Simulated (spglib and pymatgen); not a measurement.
# Tb(NbSn)6: a form to analyse

A powder of Tb(NbSn)6 is hexagonal.

Simulated powder pattern, Fe Kα, λ = 1.93735 Å (kinematic, ideal powder, no thermal factors, no anomalous dispersion; the 18 strongest lines at most, above 1 %, up to 2θ = 90°):

```tsv
2θ (°)	I/Imax (%)
35.29	11
39.01	75
42.11	41
45.35	57
45.94	100
47.68	38
51.61	90
53.20	18
53.61	21
58.74	16
63.23	10
67.91	10
70.66	14
72.78	18
75.55	24
81.20	11
83.79	41
87.60	40
```

**Question.** Assign Miller indices and find the cell.

**Answer.** Centring P, a = 5.803 Å, b = 5.803 Å, c = 9.587 Å, α = 90.00°, β = 90.00°, γ = 120.00°. Lines: 35.29° (0003), 39.01° (1 1 -2 0), 42.11° (1 0 -1 3), 45.35° (2 0 -2 0), 45.94° (1 1 -2 2), 47.68° (0004), 51.61° (2 0 -2 2), 53.20° (1 0 -1 4), 53.61° (1 1 -2 3), 58.74° (2 0 -2 3), 63.23° (1 1 -2 4), 67.91° (2 0 -2 4), 70.66° (3 0 -3 0), 72.78° (2 1 -3 3), 75.55° (3 0 -3 2), 81.20° (2 1 -3 4), 83.79° (2 2 -4 0), 87.60° (1 1 -2 6). The structure behind the pattern has space group P6/mmm (No. 191); the lines alone need not fix it.

Structure: Materials Project mp-1104137, relaxed with DFT. Worked out with spglib and pymatgen to 0.01 Å.
